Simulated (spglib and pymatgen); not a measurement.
## Na(Cu2Sb)2 in R-3m

Space group R-3m, hexagonal axes (No. 166); a = 4.238 Å, b = 4.238 Å, c = 25.298 Å, α = 90.00°, β = 90.00°, γ = 120.00°

```csv
atom,site,symmetry,x,y,z
Na,3a,-3m,0.0000,0.0000,0.0000
Cu,6c,3m,0.0000,0.0000,0.1433
Cu,6c,3m,0.0000,0.0000,0.4502
Sb,6c,3m,0.0000,0.0000,0.2487
```

Do the factor-group analysis of the Γ-point phonons.

Point group -3m, 7 atoms in the primitive cell, 21 modes. Γ = 3A1g + 3Eg + 4A2u + 4Eu. Acoustic: A2u + Eu. IR active: 3A2u + 3Eu. Raman active: 3A1g + 3Eg. Silent: none. (Labels as in phonopy's character tables, standard setting.)

The structure is the DFT-relaxed one (GGA, GGA+U or r2SCAN) of Materials Project entry mp-8607. By spglib and pymatgen, symprec 0.01 Å.
